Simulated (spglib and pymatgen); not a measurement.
## NaGaCl4: one structure

Space group P2₁2₁2₁ (No. 19); a = 6.176 Å, b = 9.803 Å, c = 10.262 Å, α = β = γ = 90.00°

```csv
atom,site,symmetry,x,y,z
Na,4a,1,0.0626,0.4633,0.1280
Ga,4a,1,0.4629,0.2359,0.2873
Cl,4a,1,0.3255,0.2288,0.0907
Cl,4a,1,0.3604,0.0593,0.4009
Cl,4a,1,0.1831,0.7407,0.2165
Cl,4a,1,0.3237,0.4215,0.3739
```

Task: With the formal charges Na +1, Ga +3, Cl -1, give the electrostatic site potentials and the Ewald energy per formula unit.

Result: Ewald energy -61.27 eV per NaGaCl4 (-5912 kJ/mol). Potentials: Na (4a) -9.11 V, Ga (4a) -23.78 V, Cl (4a at 0.325, 0.229, 0.091) 9.62 V, Cl (4a at 0.360, 0.059, 0.401) 10.71 V, Cl (4a at 0.183, 0.741, 0.216) 10.75 V, Cl (4a at 0.324, 0.421, 0.374) 11.03 V (zero of potential: the cell average). This is the point-charge term alone, without repulsion, polarisation or covalency.

Structure: Materials Project mp-1190761, relaxed with DFT. Worked out with spglib and pymatgen to 0.01 Å.
